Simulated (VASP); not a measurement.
**Be3C: structure and properties in VASP**

Wanted: the relaxed cell of Be3C and its properties. The steps: full relaxation (vdW-DF-cx), second relaxation, single point with fields (vdW-DF-cx), band structure (vdW-DF-cx), total and projected DOS (vdW-DF-cx) and vibrations at Γ (vdW-DF-cx). The cell is invented: other elements were put on sites of a known structure type. It may not be a known or stable phase.

Method: vdW-DF-cx; plane waves and PAW (Be, C); invented cell, in VASP 6.6.1.

Most raw output is cut from this account.

## Step 1: The structure

Before any relaxation, the start is as follows. Symmetry: I4/mmm, No. 139, tetragonal system. The conventional cell has a = 3.114 Å, b = 3.114 Å, c = 6.825 Å, α = 90.00°, β = 90.00°, γ = 90.00°. Nearest to Be lie 8 Be at 2.20 to 2.31 Å and 4 C at 2.31 Å. Be has 4 C at 2.20 Å and 8 Be at 2.31 Å nearest. Nearest to C lie 4 Be at 2.20 Å. Farther neighbours are not listed.

As a file:

```
Be C
1.0
    -1.55679    1.55679    3.41241
     1.55679   -1.55679    3.41241
     1.55679    1.55679   -3.41241
Be C
3 1
Direct
  0.75000 0.25000 0.50000
  0.25000 0.75000 0.50000
  0.50000 0.50000 0.00000
  0.00000 0.00000 0.00000
```

## Step 2: Full relaxation (vdW-DF-cx)

Properties are meant for the cell that this level of theory prefers, so cell and atoms are relaxed first (ISIF = 3) until forces and stress are small; EDIFFG sets the threshold. vdW-DF-cx takes its exchange from the same plasmon model as its correlation. LUSE_VDW switches on a nonlocal correlation term for dispersion.

The input, INCAR:

```
SYSTEM = Be3C
PREC = Accurate
ENCUT = 520
EDIFF = 1E-06
NELM = 100
ISMEAR = -1
SIGMA = 0.05
LREAL = .FALSE.
ALGO = Normal
GGA = CX
AGGAC = 0
LUSE_VDW = .TRUE.
LASPH = .TRUE.
LORBIT = 11
LWAVE = .FALSE.
LCHARG = .FALSE.
KPAR = 2
IBRION = 2
NSW = 60
ISIF = 3
EDIFFG = -0.01
```

The input, POSCAR:

```
Be3C
1.0
   -1.5567908200      1.5567908200      3.4124138800
    1.5567908200     -1.5567908200      3.4124138800
    1.5567908200      1.5567908200     -3.4124138800
Be C
3 1
Direct
    0.7500000000      0.2500000000      0.5000000000
    0.2500000000      0.7500000000      0.5000000000
    0.5000000000      0.5000000000      0.0000000000
    0.0000000000      0.0000000000      0.0000000000
```

The input, KPOINTS:

```
Automatic mesh
0
Gamma
10 10 10
0 0 0
```

PAW data sets: Be and C (PBE family, release 64).

Started as:

```
$ mpirun -np 2 vasp_std
```

Run time: 5.5 min. Hardware: 2 MPI ranks of AMD EPYC 7R43, shared host; peak memory 0.68 GiB; 11 min of CPU time.

The PAW data sets were made with PBE, which is usual practice but a small mismatch for other functionals. After so large a change of volume the plane waves of the start cell no longer fit, so the final stress carries a basis-set error. The run keeps the 16 symmetry operations of its start, so it cannot find a distortion of lower symmetry.

The steps of the relaxation:

```tsv
step	energy less that of the first step (eV)	largest force (eV/Å)	pressure (GPa)	volume (Å³)
1	0.0000	0.0000	-16.84	33.08
2	-0.2692	0.0000	-3.46	29.09
3	-0.2771	0.0000	-0.19	28.41
4	-0.2771	0.0000	0.24	28.32
5	-0.2803	0.0000	0.28	28.28
6	-0.2805	0.0000	0.29	28.26
7	-0.2805	0.0000	0.30	28.26
8	-0.2805	0.0000	-0.01	28.32
```

```tsv
conventional cell, symmetrised	before	after	change
a (Å)	3.114	2.969	-4.7 %
b (Å)	3.114	2.969	-4.7 %
c (Å)	6.825	6.427	-5.8 %
volume (Å³/atom)	8.27	7.08	-14.4 %
```

Final coordinates:

```xyz
4
Lattice="-1.4843 1.4843 3.2136 1.4843 -1.4843 3.2136 1.4843 1.4843 -3.2136" Properties=species:S:1:pos:R:3 pbc="T T T"
Be    0.0000    1.4843    1.6068
Be    1.4843    0.0000    1.6068
Be    0.0000    0.0000    3.2136
C     0.0000    0.0000    0.0000
```

This step gave:

- electrons: 10
- bands: 9
- irreducible k-points: 102
- symmetry operations: 16
- free energy (TOTEN): -15.35 eV
- energy at zero smearing: -15.35 eV
- Fermi energy: 8.492 eV
- pressure: -0.01221 GPa
- metallic: yes
- SCF cycles over all ionic steps: 46

It ends with forces that vanish by symmetry and a pressure of -0.01 GPa.

## Step 3: Second relaxation

A relaxation keeps the plane waves of the cell it began with, so it is repeated from the new cell, on a basis made for it.

INCAR is that of step 2.

The input, POSCAR:

```
Be3C
1.0
   -1.4842546840      1.4842546840      3.2135597711
    1.4842546840     -1.4842546840      3.2135597711
    1.4842546840      1.4842546840     -3.2135597711
Be C
3 1
Direct
    0.7500000000      0.2500000000      0.5000000000
    0.2500000000      0.7500000000      0.5000000000
    0.5000000000      0.5000000000      0.0000000000
    0.0000000000      0.0000000000      0.0000000000
```

KPOINTS is that of step 2.

Started as:

```
$ mpirun -np 2 vasp_std
```

Elapsed: 56 s, on 2 MPI ranks; peak memory 0.64 GiB; 1.8 min of CPU time.

Little changed from the start: no atom moved by 0.005 Å and no cell edge by 0.1 %.

Numbers from this step:

```
pressure                        : 0.03770 GPa
SCF cycles over all ionic steps : 11
```

It ends with forces that vanish by symmetry and a pressure of 0.04 GPa. The volume moved by under 0.01 %: the run met its threshold at the first step.

## Step 4: Single point with fields (vdW-DF-cx)

A single point on the relaxed cell gives a clean self-consistent state, with density, ELF and potential written out.

INCAR, as its differences from that of step 3:

```diff
@@ -15,7 +15,5 @@
 LWAVE = .FALSE.
-LCHARG = .FALSE.
-KPAR = 2
-IBRION = 2
-NSW = 60
-ISIF = 3
-EDIFFG = -0.01
+LCHARG = .TRUE.
+ISIF = 2
+LELF = .TRUE.
+LVHAR = .TRUE.
```

POSCAR is that of step 3.

KPOINTS is that of step 3.

Started as:

```
$ mpirun -np 2 vasp_std
```

It took 47 s on 2 MPI ranks; peak memory 0.48 GiB; 93 s of CPU time.

Numbers from this step:

| Item | Value |
| --- | --- |
| SCF cycles | 11 |
| bands | 10 |
| pressure | 0.02933 GPa |

Valence electrons inside each PAW sphere by angular momentum. Sphere charges, by row:

```tsv
atom	s (e)	p (e)	d (e)	tot (e)
Be1	0.396	0.745	0	1.14
Be2	0.396	0.745	0	1.14
Be3	0.404	0.771	0	1.175
C4	0.884	1.384	0	2.267
```

Valence density in the ac plane of the conventional cell at fractional y = 0.000, with atoms of Be and C within 0.2 Å of it. It is the smooth field of the valence electrons, not physical close to the nuclei.

Ten even steps from '_' (0.1 e/Å³) to '@' (1.5 e/Å³), each cell a mean:
```
@@@@%%++--....__....--**@@@@
%%##**==::....__....::==**##
==----::............::::--==
::::..........__..........::
............______..........
..........__________........
............______..........
............____............
............................
............................
____........______........__
______....__________....____
______......______......____
............____............
............................
..............__............
............______..........
..........__________........
..........________..........
............____............
----::::..............::::--
****==--::..........::--++**
@@@@##++::....__....--++%%@@
%%@@@@**--....__..::--##@@@@
```
Columns run along a (3.0 Å), rows up along c (6.4 Å), edges of the conventional cell, whose origin can differ from the input's. Atoms in or near the plane, at fractional coordinates: Be at (0.50, 0.75), Be at (0.50, 0.25), Be at (0.00, 0.50), C at (0.00, 0.00).

Electrostatic potential energy in the ac plane of the conventional cell at fractional y = 0.000, with atoms of Be and C within 0.2 Å of it. With pseudopotentials it is smooth inside the atoms' cores, unlike the true potential.

Values in eV, 24 rows by 14 columns, each cell a mean:
```
-29 -38 -36 -12  -3   0   0   0   0  -1  -4 -18 -38 -37
-37 -31 -18  -6  -2  -1  -1  -2  -1  -1  -3  -8 -21 -33
 -9  -6  -4  -3  -3  -4  -6  -6  -5  -4  -3  -3  -4  -7
 -2  -2  -2  -3  -7 -12 -20 -22 -18 -11  -6  -3  -2  -2
  0   0  -2  -5 -13 -29 -38 -38 -37 -26 -10  -4  -1   0
  0   0  -2  -7 -20 -37 -34 -26 -36 -35 -15  -6  -2   0
  0  -1  -2  -7 -17 -34 -38 -34 -38 -31 -13  -5  -2   0
 -2  -2  -2  -5  -9 -18 -27 -31 -26 -16  -7  -4  -2  -2
 -6  -5  -4  -4  -5  -7  -9 -10  -9  -6  -5  -4  -5  -5
-21 -17 -10  -6  -4  -3  -3  -3  -3  -3  -4  -7 -12 -18
-37 -36 -26 -10  -5  -2  -1   0  -1  -2  -6 -14 -29 -37
-25 -35 -34 -14  -5  -2   0   0   0  -2  -7 -19 -36 -33
-34 -38 -30 -12  -5  -2   0   0   0  -2  -6 -16 -33 -38
-30 -26 -16  -7  -4  -2  -2  -2  -2  -2  -5  -9 -18 -27
 -9  -7  -6  -4  -4  -5  -6  -6  -6  -5  -4  -5  -6  -8
 -3  -3  -3  -4  -7 -13 -20 -22 -18 -11  -6  -4  -3  -3
  0  -1  -2  -6 -14 -29 -38 -38 -37 -26 -11  -5  -2  -1
  0  -1  -2  -7 -20 -37 -34 -26 -36 -35 -15  -6  -2   0
  0   0  -2  -6 -17 -34 -38 -34 -38 -31 -13  -5  -2   0
 -1  -1  -2  -4  -8 -17 -27 -31 -26 -16  -7  -3  -1  -1
 -5  -4  -3  -3  -4  -6  -9 -10  -8  -6  -4  -3  -3  -4
-27 -20 -10  -4  -2  -2  -3  -3  -3  -2  -2  -5 -12 -23
-36 -39 -31 -10  -3  -1   0   0   0  -1  -4 -14 -34 -38
-10 -31 -40 -15  -3   0   0   0   0  -1  -5 -22 -40 -27
```
Columns run along a (3.0 Å; values clipped at the 3rd and 97th percentile), rows up along c (6.4 Å), edges of the conventional cell, whose origin can differ from the input's. Atoms in or near the plane, at fractional coordinates: Be at (0.50, 0.75), Be at (0.50, 0.25), Be at (0.00, 0.50), C at (0.00, 0.00).

ELF in the ac plane of the conventional cell at fractional y = 0.000, with atoms of Be and C within 0.2 Å of it. It is the smooth field of the valence electrons, not physical close to the nuclei.

Ten even steps from '0' (0.01) to '9' (0.78), each cell a mean:
```
25898532369984
67997532358997
88876432357888
55665321235665
44543200024544
55553100014565
77764100025777
99875311136889
88876422346788
56655332345565
11233222233321
00122221222100
01123222223210
34444322234444
88775432346778
99876321246889
88875200125788
66653100014666
44553100014554
55554311134555
77776422346777
78987532357998
36898532368985
03898532369972
```
Columns run along a (3.0 Å), rows up along c (6.4 Å), edges of the conventional cell, whose origin can differ from the input's. Atoms in or near the plane, at fractional coordinates: Be at (0.50, 0.75), Be at (0.50, 0.25), Be at (0.00, 0.50), C at (0.00, 0.00).

In this run the pressure is 0.03 GPa, small enough to go on.

## Step 5: Band structure (vdW-DF-cx)

Levels along the symmetry lines show where the bands peak and cross; KPOINTS_OPT computes them in the converged potential.

INCAR, as its differences from that of step 4:

```diff
@@ -15,5 +15,3 @@
 LWAVE = .FALSE.
-LCHARG = .TRUE.
-ISIF = 2
-LELF = .TRUE.
-LVHAR = .TRUE.
+LCHARG = .FALSE.
+KPAR = 2
```

POSCAR is that of step 4.

KPOINTS is that of step 4.

The input, KPOINTS_OPT:

```
Line mode
16
Line-mode
Reciprocal
  0.00000000   0.00000000   0.00000000 GAMMA
  0.00000000   0.00000000   0.50000000 X

  0.00000000   0.00000000   0.50000000 X
 -0.10666307   0.10666307   0.50000000 Y

 -0.10666307   0.10666307   0.50000000 Y
 -0.30333154   0.30333154   0.30333154 S

 -0.30333154   0.30333154   0.30333154 S
  0.00000000   0.00000000   0.00000000 GAMMA

  0.00000000   0.00000000   0.00000000 GAMMA
  0.50000000   0.50000000  -0.50000000 Z

  0.50000000   0.50000000  -0.50000000 Z
  0.30333154   0.69666846  -0.30333154 S1

  0.30333154   0.69666846  -0.30333154 S1
  0.00000000   0.50000000   0.00000000 N

  0.00000000   0.50000000   0.00000000 N
  0.25000000   0.25000000   0.25000000 P

  0.25000000   0.25000000   0.25000000 P
  0.50000000   0.50000000  -0.10666307 Y1

  0.50000000   0.50000000  -0.10666307 Y1
  0.50000000   0.50000000  -0.50000000 Z

  0.00000000   0.00000000   0.50000000 X
  0.25000000   0.25000000   0.25000000 P
```

Started as:

```
$ mpirun -np 2 vasp_std
```

The job ended after 71 s (2 MPI ranks; peak memory 0.65 GiB).

This step gave:

```
bands    : 9
pressure : 0.03770 GPa
```

The electronic bands at the labelled points (eV, zero at the Fermi level; # counts the bands kept):

```tsv
point	#1	#2	#3	#4	#5	#6
Γ	-5.43	-1.92	-1.92	-1.44	1.25	1.25
0.47 of the way	-4.98	-4.82	-4.38	-2.80	-0.60	0.91
X	-7.56	-7.01	-6.53	-3.66	0.50	1.21
0.47 of the way	-7.50	-7.10	-6.71	-3.31	0.75	1.33
Y	-7.28	-7.26	-7.22	-2.28	1.26	2.05
0.47 of the way	-8.25	-8.18	-4.67	0.14	0.85	4.56
S	-8.70	-8.58	-1.85	0.34	1.79	4.14
0.47 of the way	-6.73	-5.28	-3.13	-0.95	-0.07	2.97
Γ	-5.43	-1.92	-1.92	-1.44	1.25	1.25
0.47 of the way	-8.08	-3.05	-3.05	0.99	2.36	3.41
Z	-10.43	-3.85	-3.85	1.12	4.60	5.49
0.47 of the way	-10.03	-5.96	-3.38	2.17	3.59	4.95
S1	-8.70	-8.58	-1.85	0.34	1.79	4.14
0.47 of the way	-9.22	-7.26	-1.90	-1.34	2.91	3.65
N	-9.44	-5.30	-4.38	-0.96	2.95	4.06
0.53 of the way	-8.71	-5.49	-4.95	-3.46	0.04	3.83
P	-7.31	-7.31	-6.76	-2.80	-0.13	1.94
0.47 of the way	-7.42	-7.37	-6.45	-3.14	0.56	1.28
Y1	-7.28	-7.26	-7.22	-2.28	1.26	2.05
0.47 of the way	-9.41	-6.07	-5.65	2.51	2.96	5.19
Z	-10.43	-3.85	-3.85	1.12	4.60	5.49
jump to X	-7.56	-7.01	-6.53	-3.66	0.50	1.21
0.47 of the way	-7.50	-7.09	-6.64	-3.32	0.62	0.84
P	-7.31	-7.31	-6.76	-2.80	-0.13	1.94
```

Of the projections kept (Be, C), the largest for each band there; the rest of the weight can lie on other orbitals:

```tsv
point	#1	#2	#3	#4	#5	#6
Γ	Be 0.62	C 0.71	C 0.71	Be 0.54	Be 1.00	Be 1.00
X	Be 0.64	Be 0.60	Be 0.78	Be 0.83	Be 1.00	C 0.52
Y	Be 0.64	Be 0.80	Be 0.71	Be 0.71	Be 0.52	Be 0.92
S	Be 0.76	Be 0.83	C 0.59	Be 0.61	Be 0.61	Be 0.64
Γ	Be 0.62	C 0.71	C 0.71	Be 0.54	Be 1.00	Be 1.00
Z	Be 0.85	Be 0.60	Be 0.60	Be 0.64	C 0.72	Be 1.00
```

There is no gap at this level.

Of the bands kept, 2 cross the Fermi level on this path.

## Step 6: Total and projected DOS (vdW-DF-cx)

A density of states needs more k-points than a total energy; ISMEAR = -5 takes tetrahedra, and LORBIT projects the states on the PAW spheres. The mesh is finer than in the run before.

INCAR, as its differences from that of step 5:

```diff
@@ -5,3 +5,3 @@
 NELM = 100
-ISMEAR = -1
+ISMEAR = -5
 SIGMA = 0.05
@@ -17 +17,2 @@
 KPAR = 2
+NEDOS = 2001
```

POSCAR is that of step 5.

The input, KPOINTS:

```
Automatic mesh
0
Gamma
15 15 15
0 0 0
```

Started as:

```
$ mpirun -np 2 vasp_std
```

Elapsed: 1.9 min, on 2 MPI ranks; peak memory 0.75 GiB.

With tetrahedra the forces and stress of a metal are not exact derivatives of the energy.

This step gave:

```yaml
scf_cycles: 12
irreducible_k_points: 288
free_energy_toten: -15.36 eV
fermi_energy: 8.543 eV
pressure: 0.3859 GPa
dos_at_the_fermi_level: 0.7870 states/eV/cell
```

The density of states has structure finer than the step of the table below, so its rows give means over 0.5 eV, whole bins alone (the curve runs from -12.0 to 4.31 eV). Peaks (eV: height): total -7.47: 1.04, -6.59: 1.53, -3.19: 1.61, 3.26: 1.06; Be p -6.59: 0.468, -3.19: 0.597, 3.26: 0.380; C p -6.59: 0.239, -5.58: 0.241, -2.38: 0.174, -1.34: 0.178; Be s -8.91: 0.268, -3.19: 0.13, -0.18: 0.134, 1.19: 0.171; C s -10.91: 0.0986, -3.19: 0.0997, 3.10: 0.0396, 4.11: 0.0738.

States under -12.0 eV and over 4.3 eV are left out. Density of states against energy, zero at the Fermi level; means over each step; values in states/eV/cell:

```tsv
energy (eV)	total	Be p	C p	Be s	C s
-11.5	0.277	0.0355	0.00250	0.0108	0.103
-11.0	0.154	0.0193	7.6e-4	0.00292	0.0613
-10.5	0.0194	0.00183	0.00175	0.00783	7.6e-5
-10.0	0.109	0.0126	0.00997	0.0406	0.00109
-9.5	0.240	0.0329	0.0245	0.0796	0.00351
-9.0	0.763	0.114	0.0886	0.225	0.0138
-8.5	0.783	0.134	0.0964	0.196	0.0230
-8.0	0.867	0.170	0.114	0.183	0.0285
-7.5	0.914	0.193	0.132	0.164	0.0291
-7.0	0.978	0.233	0.154	0.139	0.0257
-6.5	1.14	0.313	0.186	0.119	0.0231
-6.0	1.11	0.302	0.201	0.0977	0.0213
-5.5	1.08	0.284	0.220	0.0787	0.0175
-5.0	0.734	0.193	0.158	0.0453	0.0142
-4.5	0.592	0.160	0.127	0.0344	0.0158
-4.0	0.779	0.248	0.145	0.0462	0.0196
-3.5	0.916	0.304	0.150	0.0612	0.0337
-3.0	1.30	0.462	0.165	0.0953	0.0742
-2.5	0.894	0.264	0.169	0.0552	0.0435
-2.0	0.655	0.160	0.152	0.0384	0.0339
-1.5	0.646	0.148	0.171	0.0301	0.0268
-1.0	0.514	0.136	0.113	0.0295	0.0233
-0.5	0.553	0.152	0.0921	0.0570	0.0245
0.0	0.801	0.199	0.138	0.103	0.0302
0.5	0.738	0.191	0.125	0.0950	0.0254
1.0	0.888	0.231	0.123	0.154	0.0258
1.5	1.01	0.304	0.119	0.160	0.0333
2.0	0.951	0.293	0.120	0.143	0.0297
2.5	0.889	0.288	0.117	0.123	0.0285
3.0	0.974	0.321	0.137	0.124	0.0366
3.5	0.864	0.320	0.115	0.0995	0.0240
4.0	0.841	0.330	0.0987	0.0893	0.0323
```

The finer mesh and the other smearing move the Fermi level by +0.05 eV from the 10×10×10 run, one measure of the sampling error in the zero of the bands above. Of the states within 0.3 eV of the Fermi level, the largest shares in the PAW spheres are Be p 25 %, C p 17 % and Be s 13 %. The rest lies in smaller channels or between the spheres.

## Step 7: Vibrations at Γ (vdW-DF-cx)

Zone-centre modes test whether the atoms sit at a minimum within this cell. IBRION = 6 takes the force constants from differences of forces between displaced cells, so the forces must be tight.

INCAR, as its differences from that of step 6:

```diff
@@ -3,5 +3,5 @@
 ENCUT = 520
-EDIFF = 1E-06
+EDIFF = 1E-08
 NELM = 100
-ISMEAR = -5
+ISMEAR = -1
 SIGMA = 0.05
@@ -17,2 +17,6 @@
 KPAR = 2
-NEDOS = 2001
+IBRION = 6
+NFREE = 2
+POTIM = 0.015
+ISIF = 2
+NSW = 1
```

POSCAR is that of step 6.

The input, KPOINTS:

```
Automatic mesh
0
Gamma
10 10 10
0 0 0
```

Started as:

```
$ mpirun -np 2 vasp_std
```

Wall time 12 min (2 MPI ranks); peak memory 0.77 GiB; 24 min of CPU time.

The last energy, forces, stress and levels in OUTCAR belong to the last displaced cell, not to the cell of POSCAR.

This step gave:

```
irreducible k-points      : 102
pressure of the cell      : 0.03533 GPa
largest force of the cell : 0 eV/Å
```

Modes at Γ, with each element's share of the kinetic energy (negative means imaginary):

```tsv
mode	frequency (cm⁻¹)	symmetry	Be %	C %
1	-299.5	A2u	37	63
2	-0.5	acoustic	70	30
3	-0.5	acoustic	70	30
4	0.0	acoustic	69	31
5	85.7	Eu	34	66
6	85.7	Eu	34	66
7	231.6	Bg	100	0
8	427.9	Eu	97	3
9	427.9	Eu	97	3
10	703.0	Eg	100	0
11	703.0	Eg	100	0
12	760.1	A2u	94	6
```

Displacements in mode 1 (-299.5 cm⁻¹), the largest set to 1:
```
Be1  0.00  0.00 -0.63
Be2  0.00  0.00 -0.63
Be3  0.00  0.00 -0.08
C4   0.00  0.00  1.00
```

Displacements in mode 8 (427.9 cm⁻¹), the largest set to 1:
```
Be1  0.00 -0.65  0.00
Be2  0.00 -0.65  0.00
Be3  0.00  1.00  0.00
C4   0.00  0.22  0.00
```

The three acoustic modes lie within 0.5 cm⁻¹ of zero, but one optical mode is imaginary, so the cell is a saddle point and not a minimum. By the characters of their eigenvectors the optical modes sort into (cm⁻¹) Raman active: Bg 232, Eg 703; infrared active: A2u 299i, Eu 86, Eu 428, A2u 760. B labels carry no number here, since it depends on the setting of the axes. With a centre of inversion no mode is active in both.

## Step 8: Results

- relaxed volume: 7.080 Å³/atom
- relaxed conventional cell a, b, c: 2.969, 2.969, 6.427 Å
- space group after relaxing, within 0.02 Å: I4/mmm (No. 139)
- band gap: none, a metal
- DOS at the Fermi level: 0.787 states/eV/cell
- highest zone-centre mode: 760 cm⁻¹
- imaginary zone-centre modes: 1, down to 299i cm⁻¹

What this shows: With vdW-DF-cx, Be3C relaxes to 7.080 Å³/atom in space group I4/mmm (held by the symmetry of the run) and comes out as a metal. Band structure (vdW-DF-cx): Of the bands kept, 2 cross the Fermi level on this path. Vibrations at Γ (vdW-DF-cx): The highest mode in this list at Γ, 760.1 cm⁻¹, is mostly motion of Be (94 % of the kinetic energy). 1 mode is imaginary, down to 299.5i cm⁻¹: the energy falls along it. Imaginary modes at Γ mean that the cell would distort to a lower symmetry. No search among competing phases was made. All values are for a static lattice at zero temperature.

[Lines on the potential files, build, host, timing and source positions are cut from VASP's logs without a mark.]

[Logs are printed without paths, hosts, clocks, repeated set-up lines and the standing remarks that a program may print on its own settings, such as how far it seeks lower states.]

[Hosts, paths, dates, database ids (printed as entryN), source tags and the programs' standing remarks are cut or masked in the printed files.]

[A measured line is paired with the nearest computed mode of its activity, which favours agreement.]

[In band tables of VASP the shares of atoms and orbitals are scaled to a sum of 1 inside the atoms' spheres.]
